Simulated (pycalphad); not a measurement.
**Phase fractions of Al-6.3Mg-0.96Cu (at.%)**

Source of the numbers: pycalphad with the COST 507 light-alloy database (1999); pressure 1 atm. The data set is of 1999 and partly superseded. Phase fractions are per mole of atoms. Kinetics are ignored, which matters at the lower temperatures.

| T (K) | liquid | fcc | SPHASE | TAU |
|---|---|---|---|---|
| 900 | 1.000 | - | - | - |
| 875 | 0.448 | 0.552 | - | - |
| 850 | 0.219 | 0.781 | - | - |
| 825 | 0.100 | 0.900 | - | - |
| 800 | 0.025 | 0.975 | - | - |
| 775 | - | 1.000 | - | - |
| 750 | - | 0.999 | 0.001 | - |
| 725 | - | 0.987 | 0.013 | - |
| 700 | - | 0.979 | 0.021 | - |
| 675 | - | 0.974 | 0.026 | - |
| 650 | - | 0.970 | 0.030 | - |
| 625 | - | 0.956 | 0.027 | 0.017 |
| 550 | - | 0.905 | trace | 0.095 |
| 525 | - | 0.898 | - | 0.102 |
| 500 | - | 0.891 | - | 0.109 |
| 475 | - | 0.885 | - | 0.115 |
| 450 | - | 0.879 | - | 0.121 |
| 425 | - | 0.872 | - | 0.128 |
| 400 | - | 0.866 | - | 0.134 |
| 375 | - | 0.860 | - | 0.140 |
| 350 | - | 0.855 | - | 0.145 |

Database names, with the compositions (at.%) that they take in these runs: SPHASE: Al 50 Mg 25 Cu 25; TAU: Al 51-54 Mg 39 Cu 7-10.
